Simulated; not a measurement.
## Amorphous SiCO: valence band and core levels

How wide do site differences make the core lines of amorphous SiCO?

Calculated with an electronic-structure code; DFT, PBE, plane-wave PAW, scalar-relativistic; PAW set soft_1.

## 1. Starting point

The cell holds 36 atoms: 12 Si, 12 O and 12 C. Cell: a = 7.980 Å, b = 7.980 Å, c = 7.980 Å, α = 90.0°, β = 90.0°, γ = 90.0°. How the cell was made: glass; density 2.2 g/cm³; hottest run set to 3500 K; random start, relaxed, three short dynamics runs, relaxed.

## 2. Relaxation

Random starting positions are first pushed apart, with loose settings.

input.yaml

```yaml
crystal:
  lattice:
    - [7.9795914344, 0.0, 0.0]
    - [0.0, 7.9795914344, 0.0]
    - [0.0, 0.0, 7.9795914344]
  atoms:
    - { symbol: Si, position: [0.8050029237, 0.8079407897, 0.515325561] }
    - { symbol: Si, position: [0.2858013801, 0.0539307024, 0.3833688808] }
    - { symbol: Si, position: [0.4084732054, 0.0452751939, 0.0487577107] }
    - { symbol: Si, position: [0.9991761151, 0.6523691116, 0.2345102017] }
    - { symbol: Si, position: [0.8442310376, 0.3924046643, 0.4930230187] }
    - { symbol: Si, position: [0.679181533, 0.8700885023, 0.2273185252] }
    - { symbol: Si, position: [0.8954482394, 0.872195468, 0.0185172177] }
    - { symbol: Si, position: [0.806215331, 0.3164520874, 0.1490385835] }
    - { symbol: Si, position: [0.6985119903, 0.4485441008, 0.798939491] }
    - { symbol: Si, position: [0.2355164573, 0.3197846543, 0.7998795261] }
    - { symbol: Si, position: [0.5070681389, 0.5063850014, 0.2361941284] }
    - { symbol: Si, position: [0.2401353283, 0.74142167, 0.6743897149] }
    - { symbol: O, position: [0.6409401415, 0.1070894961, 0.6922222746] }
    - { symbol: O, position: [0.9410009752, 0.991676717, 0.7236762547] }
    - { symbol: O, position: [0.4794877518, 0.9585229998, 0.3172778403] }
    - { symbol: O, position: [0.6314361061, 0.9349610942, 0.9236765848] }
    - { symbol: O, position: [0.823252018, 0.1572594871, 0.4050986529] }
    - { symbol: O, position: [0.0734733118, 0.8580389312, 0.828798071] }
    - { symbol: O, position: [0.1397892985, 0.5271064766, 0.2581414969] }
    - { symbol: O, position: [0.0572585967, 0.0027452064, 0.1951595216] }
    - { symbol: O, position: [0.3416751841, 0.928113421, 0.8897282885] }
    - { symbol: O, position: [0.4805010166, 0.4547598186, 0.6669930439] }
    - { symbol: O, position: [0.8587549025, 0.3372975057, 0.7936545278] }
    - { symbol: O, position: [0.3989872531, 0.5940538824, 0.7374669828] }
    - { symbol: C, position: [0.2136351343, 0.2032146071, 0.0489655818] }
    - { symbol: C, position: [0.2172114022, 0.6009473694, 0.8860751614] }
    - { symbol: C, position: [0.3495038077, 0.3664047989, 0.4167417331] }
    - { symbol: C, position: [0.680341783, 0.7852739522, 0.9409580823] }
    - { symbol: C, position: [0.3757000415, 0.7067742045, 0.34163401] }
    - { symbol: C, position: [0.5051052531, 0.7253440317, 0.5349930147] }
    - { symbol: C, position: [0.3161213493, 0.4943018992, 0.0504504137] }
    - { symbol: C, position: [0.0429925649, 0.5299633264, 0.4771744759] }
    - { symbol: C, position: [0.8331373262, 0.0201226179, 0.5568838107] }
    - { symbol: C, position: [0.6152069989, 0.2481272151, 0.5526134291] }
    - { symbol: C, position: [0.6723868184, 0.1911127809, 0.9903670806] }
    - { symbol: C, position: [0.4434928766, 0.2614385545, 0.0466916154] }
kpoints:
  mp_grid: { grid: [1, 1, 1] }
scf:
  occupations: { method: fermi_dirac, width: 0.1 }
  n_extra_bands: 24
hamiltonian:
  xc: pbe
  pseudopotentials: { kind: paw, paw: { folder: soft_1 } }
output:
  forces: true
basis:
  ecutwfc: 320
relax:
  f_tol: 0.2
  max_steps: 25
```

Command:

```
> dft run input.yaml --threads 8 --pin off --max-ram 23552MiB --backend cpu --events-out ev --progress --plain --runs-dir out
```

Numbers of over 12 decimals in the logs are rounded to 6 here.

What it wrote:

```text
Warning: basis.ecutwfc = 320 eV is below the records' recommended 420 eV, and the density's cutoff is lower with it unless basis.ecutrho_ratio is high enough to keep the records' density cutoff: compare with a run at a higher cutoff
scf.n_extra_bands = 24 over 84 filled bands (N_el = 168.0): the run solves 108 bands
Engine: dft, aarch64-unknown-linux-gnu
Pseudopotentials: kind: paw
Pseudopotential: Si, paw, valence charge 4, recommended cutoff 420 eV (normal), soft_1/Si.paw
Pseudopotential: O, paw, valence charge 6, recommended cutoff 420 eV (normal), soft_1/O.paw
Pseudopotential: C, paw, valence charge 4, recommended cutoff 420 eV (normal), soft_1/C.paw
Functional definition: PBE
  parameter kappa = 0.804
  parameter beta = 0.066725
  exchange = pbe_x(kappa = kappa, mu = beta*pi^2/3)
  correlation = pbe_c(beta = beta)
Crystal: 36 atoms, lattice volume = 508.092 Å³
Basis set: ecut = 320 eV, 6619 PW (Γ), exchange–correlation on 96×96×96 points (8 copies of the dense FFT grid, shifted against one another)
Bands: 108, of which v1, the nominal top of the filled ones, is band 84 counted from 1 (83 counted from 0)
Symmetry: 1 space group operations
Space group: P1 (ITA 1), of the structure as read, at distance tolerance 8.0e-5 Å
k-points: 1
Non-local potential: Si, projectors of the file, l = 0: 2, l = 1: 2, l = 2: 1
Non-local potential: O, projectors of the file, l = 0: 2, l = 1: 2, l = 2: 1
Non-local potential: C, projectors of the file, l = 0: 2, l = 1: 2, l = 2: 1
PAW form: soft (Blöchl's): semilocal exchange-correlation on the pseudo side does not see the compensation charge
PAW one-centre angular grid: Si, 110 points (default); XC on 64 Gauss nodes
PAW one-centre angular grid: O, 110 points (default); XC on 64 Gauss nodes
PAW one-centre angular grid: C, 110 points (default); XC on 64 Gauss nodes
Initial density: superposition of atomic densities (chi_scale 0.1, normalization cell, long waves 12 % of neutral atoms (reshape's long-wave potential 1.12 eV rms, cloud 1.77 Å wide))
Initial wavefunctions: pseudopotential atomic-orbital guess
Functional: x = pbe(κ = 0.804, μ = 0.219515), c = pbe(β = 0.066725)
SCF iter   1: F=—  HF=-17402.781926 eV  |F-HF|=—  |Δ(HF+E_count)|=         —  Δρ=1.62e-1  dr2=3.66e2  ethr=3.10e-3  ⟨swp⟩=7.0  Hψ=516  notcnv=0
preconditioner: auto → Kerker (q_TF=auto, 2.269 Å⁻¹)  [metal: Δε(μ)=0.096 eV  Ē_g=8.345 eV  σ=0.100 eV  W_gap=0.24  n_scr=92 (ndim 8)  ℏωp=21.1 eV  f_vac=0.000  D(μ)=20.52/eV (n_scr^D=170)]
SCF iter   2: F=—  HF=-17380.860441 eV  |F-HF|=—  |Δ(HF+E_count)|=    2.19e1  Δρ=7.30e-2  dr2=9.09e1  ethr=3.10e-3  ⟨swp⟩=4.0  Hψ=250  notcnv=0
SCF iter   3: F=—  HF=-17371.814612 eV  |F-HF|=—  |Δ(HF+E_count)|=    9.05e0  Δρ=2.44e-2  dr2=9.30e0  ethr=3.10e-3  ⟨swp⟩=5.0  Hψ=369  notcnv=0
[...]
relax step   2: F+E_penalty+E_count = -17379.86062371 eV  Δ(F+E_penalty+E_count) = -9.310e0 eV  max|allowed force component| = 5.387e0 eV/Å  Δτ_max = 0.1944 Å  (8 SCF iters, dr2 threshold 1.00e-4 eV, accepted)
relax step   5: F+E_penalty+E_count = -17404.02724097 eV  Δ(F+E_penalty+E_count) = -7.311e0 eV  max|allowed force component| = 5.669e0 eV/Å  Δτ_max = 0.1951 Å  (8 SCF iters, dr2 threshold 1.00e-4 eV, accepted)
relax step  10: F+E_penalty+E_count = -17421.58454107 eV  Δ(F+E_penalty+E_count) = -1.885e0 eV  max|allowed force component| = 2.125e0 eV/Å  Δτ_max = 0.1950 Å  (9 SCF iters, dr2 threshold 1.00e-4 eV, accepted)
relax step  15: F+E_penalty+E_count = -17426.67758028 eV  Δ(F+E_penalty+E_count) = -4.966e-1 eV  max|allowed force component| = 1.196e0 eV/Å  Δτ_max = 0.0948 Å  (10 SCF iters, accepted)
relax step  20: F+E_penalty+E_count = -17430.38007671 eV  Δ(F+E_penalty+E_count) = -6.586e-1 eV  max|allowed force component| = 1.401e0 eV/Å  Δτ_max = 0.1949 Å  (6 SCF iters, dr2 threshold 1.00e-4 eV, accepted)
relax step  25: F+E_penalty+E_count = -17431.98874331 eV  Δ(F+E_penalty+E_count) = -4.306e-1 eV  max|allowed force component| = 2.025e0 eV/Å  Δτ_max = 0.1948 Å  (12 SCF iters, accepted)
Step failed. What follows is not a result of the run: it is the report of the last solve that finished, which converged after 12 SCF iterations.
Free energy (F): -17431.988743 eV
Harris-Foulkes:  -17431.988743 eV  (|F-HF|=2.27e-9)
Internal energy: -17431.932295 eV  (E = F + TS)
E sigma→0 (E₀):  -17431.960519 eV
Entropy (-TS):   -0.056449 eV (-1.568 meV/atom)
Fermi energy:    4.689093 eV
--- Per-component energies (eV) ---
  E_band       = -592.918574
  E_kinetic    = 3588.620455
  E_local      = -9549.029202  (includes V_loc(G=0)·N_el)
  E_nonlocal   = 1158.344414
  E_hartree    = 3595.170934
  E_xc         = -2097.415950
  E_vxc        = -2358.880935  (∫ρ·V_xc dr)
  E_paw        = -9281.497798  (= ΣΔE_a)
  E_vpaw       = -622.345840  (= ΣTr[D̂ρ^β])
  E_aug_tail   = 0.028596  (compensation charges beyond the density's cutoff)
  E_ewald      = -4846.153744
  E_smearing   = -0.056449  (= −TS)
  E_closure    = 0.000000  (closes the sum)
  Σ components = -17431.988743   (vs F -17431.988743, Δ=0.00e0)
--- Forces (eV/Å), atoms counted from 1 ---
  atom   1  Si     0.02215287    -0.08687105    -0.02663830
  atom   2  Si    -0.00661922    -0.02785142     0.05012954
  atom   3  Si     0.02732544     0.04277245    -0.02336508
  atom   4  Si     0.01777704    -0.04399153    -0.02144300
  atom   5  Si     0.02952916     0.03683120     0.20957830
  atom   6  Si     0.19997375     0.10593268     0.12545086
  atom   7  Si    -0.12728188     0.20776693     0.03708684
  atom   8  Si     0.16785256     0.17158561     0.07831090
[...]
atom  33  C      0.22026473     0.14905432     0.56896891
  atom  34  C     -0.04941626    -0.01692394    -0.06349191
  atom  35  C     -1.20011731    -0.17211340    -0.32769154
  atom  36  C      0.57440971     0.75957969     0.05468982
  max |Σ_I F_I| component: 8.99e-5 eV/Å
End of that report.
Error: geometry relaxation did not converge after 25 steps: max|allowed force component| = 2.02e0 eV/Å (threshold 2.0e-1). Raise `relax.max_steps` over both its present limit and 25, loosen `relax.f_tol`, or start from a geometry closer to equilibrium. Where this run's directory can be resumed (`checkpoint.write`), a resume goes on for up to `relax.max_steps` more
```

Run time: 16 s. Hardware: 8 threads of Arm Neoverse V2, shared host; peak memory 0.43 GiB.

The run stopped before the relaxation met all its tests.

The program's message: “Error: geometry relaxation did not converge after 25 steps: max|allowed force component| = 2.02e0 eV/Å (threshold 2.0e-1). Raise `relax.max_steps` over both its present limit and 25, loosen `relax.f_t …”

(Part 1 of 8 ends here.)

[Logs are printed without paths, hosts, clocks, repeated set-up lines and the standing remarks that a program may print on its own settings, such as how far it seeks lower states.]

[Hosts, paths, dates, database ids (printed as entryN), source tags and the programs' standing remarks are cut or masked in the printed files.]

[Maps of the electrostatic potential energy from the program leave out the sawtooth potential of an applied field or a dipole correction, so their vacuum need not be flat; work functions include it.]
